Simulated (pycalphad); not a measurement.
Computed with pycalphad from the COST 507 light-alloy database (1999), at 1 atm. The database dates from 1999; later assessments differ in places, in temperatures and in the compounds included.

Q: How does the equilibrium phase assembly of Al-23.85Cu (at.%) change on cooling from 2050 K to 550 K?

A: 
```tsv
T (K)	phases above	phases below
850.8	LIQUID	ALCU_THETA + LIQUID
820.7	ALCU_THETA + LIQUID	ALCU_THETA + FCC_A1
```
Changes were sought between steps of 75 K, so a narrower field can be missed.

Database names, with the compositions (at.%) that they take in these runs: ALCU_THETA: Al 67 Cu 32. FCC_A1 is fcc.
